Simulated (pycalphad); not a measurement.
Source of the numbers: pycalphad with the COST 507 light-alloy database (1999); pressure 1 atm. The data set is of 1999 and partly superseded. Diffusion is slow at the low end, where real alloys seldom reach equilibrium.

### Question
How does the equilibrium phase assembly of Al-0.65Fe-0.58Mn (at.%) change on cooling from 1850 K to 500 K?

### Answer
```
T (K)           phases above           phases below
-----  ---------------------  ---------------------
947.4                 liquid         AL6MN + liquid
928.9         AL6MN + liquid   AL6MN + fcc + liquid
927.5   AL6MN + fcc + liquid  AL13FE4 + AL6MN + fcc
867.4  AL13FE4 + AL6MN + fcc            AL6MN + fcc
```
Changes were sought between steps of 75 K, so a narrower field can be missed.

Database names, with the compositions (at.%) that they take in these runs: AL6MN: Al 86 Fe 8 Mn 6; AL13FE4: Al 76 Fe 21 Mn 2.
